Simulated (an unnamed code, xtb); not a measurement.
One start, two levels: Al(Me)2(NH3) (intended: bonds 2 Al–C, 1 Al–N, 6 C–H, 3 H–N), all coordinates scaled by 1.25.

```xyz
13

Al     0.1125     1.3216     0.2269
C     -1.6184     0.7636    -1.5672
H     -1.2187     1.1696    -2.8133
H     -2.8022     1.4068    -1.3325
H     -1.9384    -0.5653    -1.6837
C     -0.0459     0.0390     2.4273
H      1.1116    -0.5886     2.8078
H     -1.0263    -0.9216     2.4290
H     -0.3647     0.8850     3.4545
N      1.7861    -0.6115    -0.8590
H      1.1129    -1.6763    -0.6989
H      2.9084    -0.7650    -0.2898
H      1.9831    -0.4572    -2.1010
```
Charge 0, spin multiplicity 2.

With GFN2-xTB as run in xtb 6.7.1 the first stationary point (minimum) lies 190.9 kcal/mol below the start; the intended bonds are there; point group Cs.

**Question.** What does PBE0/def2-TZVP, unrestricted (unnamed code) give from the same start?

**Answer.** The same connectivity: the first stationary point (minimum) lies 227.7 kcal/mol below the start; the intended bonds are there; point group Cs.
Distances (Å): Al1–C2 1.987, Al1–C6 1.987, Al1–N10 2.094, C2–H3 1.095, C2–H4 1.095, C2–H5 1.098, C6–H7 1.095, C6–H8 1.098, C6–H9 1.095, N10–H11 1.018, N10–H12 1.015, N10–H13 1.015; angles (°): C2–Al1–C6 116.9, C2–Al1–N10 99.1, C6–Al1–N10 99.1, Al1–C2–H3 113.3, Al1–C2–H4 110.7, Al1–C2–H5 111.7, H3–C2–H4 106.5, H3–C2–H5 107.7, H4–C2–H5 106.6, Al1–C6–H7 113.3, Al1–C6–H8 111.7, Al1–C6–H9 110.7, H7–C6–H8 107.7, H7–C6–H9 106.5 (the first ones only). GFN2-xTB: This xTB method has no spin polarisation; the multiplicity only sets the occupations.
PBE0: <S²> = 0.75. Bonds are judged by distance (1.2 times the sum of covalent radii, 1.32 for bridging hydrogen, 1.5 where pieces are held stiffly; atoms across a flat four-ring of two O, N, S or halogen bridges, and doubly bridged s-block atoms, are not joined).
